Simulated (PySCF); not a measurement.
Vertical excitations of a molecule C4H9O, multiplicity 2 from TDA-ωB97X/def2-SVPD run with PySCF, as energy in eV (oscillator strength): 5.98 (0.013), 6.23 (0.002), 6.47 (0.001), 6.82 (0.011), 6.93 (0.029), 7.07 (0.007), 7.29 (0.001), 7.41 (0.021), 7.67 (0.005), 7.72 (0.006). The structure is a stationary point at r2SCAN-D4/def2-SVP. The values are those of a single conformer.

Q: Which structure fits?
(A) CCCC[O]
(B) C[CH]COC
(C) [CH2]CCCO
(D) CCC[CH]O

A: C, [CH2]CCCO
